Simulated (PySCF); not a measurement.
Gas-phase reaction: 5 CH2 → CH4 + 2 C2H3 (vinyl)

Computed with PySCF and rigid-rotor harmonic-oscillator thermochemistry at 1 bar. Table values come from the NASA 1993 polynomials. † marks an energy on the PBE0/def2-TZVP geometry and frequencies; other levels use their own. Open shells (unrestricted): CH2 (multiplicity 3), C2H3 (vinyl) (multiplicity 2); the rest are closed-shell singlets. B3LYP is the form with VWN-RPA correlation. The table's entry may be an old estimate for CH2, C2H3 (vinyl) (not checked at source).

```csv
level,"ΔH°(298 K), kJ"
table,-1419.1
B3LYP/def2-TZVP†,…
PBE/def2-SVP,…
PBE0/def2-QZVP†,-1395.7
PBE0/def2-SVP†,-1400.8
LDA/def2-TZVP†,…
```

**Question.** Fill in the missing entries.

**Answer.** 
- B3LYP/def2-TZVP†, ΔH°(298 K), kJ: -1421.9
- PBE/def2-SVP, ΔH°(298 K), kJ: -1468.5
- LDA/def2-TZVP†, ΔH°(298 K), kJ: -1664.3
